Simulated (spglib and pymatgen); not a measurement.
This cell was written in a non-standard basis with a shifted origin.

```cif
data_Dy4Pb2Pd4
_chemical_formula_sum 'Dy4 Pb2 Pd4'
_space_group_name_H-M_alt 'P 1'
_space_group_IT_number 1
_cell_length_a 8.62553
_cell_length_b 8.62553
_cell_length_c 3.63844
_cell_angle_alpha 114.950
_cell_angle_beta 65.050
_cell_angle_gamma 100.249
loop_
_space_group_symop_operation_xyz
  'x, y, z'
loop_
_atom_site_label
_atom_site_type_symbol
_atom_site_fract_x
_atom_site_fract_y
_atom_site_fract_z
_atom_site_occupancy
Dy1 Dy 0.28621 0.00207 0.17282 1
Dy2 Dy 0.44235 0.50207 0.51668 1
Dy3 Dy 0.78621 0.84593 0.51668 1
Dy4 Dy 0.94235 0.34593 0.86054 1
Pb1 Pb 0.11428 0.67400 0.51668 1
Pb2 Pb 0.61428 0.17400 0.51668 1
Pd1 Pd 0.73913 0.54915 0.76698 1
Pd2 Pd 0.48943 0.79885 0.26638 1
Pd3 Pd 0.23913 0.29885 0.01668 1
Pd4 Pd 0.98943 0.04915 0.01668 1
```

**Question.** Determine the space group and list the independent atoms.

**Answer.** Tetragonal, point group 4/mmm, Pearson symbol tP10; the primitive cell holds 10 atoms. Sites, in one of the equivalent choices of origin:

Space group P4/mbm (No. 127); a = b = 7.8206 Å, c = 3.6384 Å, α = β = γ = 90.00°

```
atom  site  symmetry       x       y       z
----  ----  --------  ------  ------  ------
Dy      4h      m.2m  0.1719  0.3281  0.5000
Pd      4g      m.2m  0.3751  0.1249  0.0000
Pb      2a     4/m..  0.0000  0.0000  0.0000
```

The structure is the DFT-relaxed one (GGA, GGA+U or r2SCAN) of Materials Project entry mp-31088. Worked out with spglib and pymatgen to 0.01 Å.
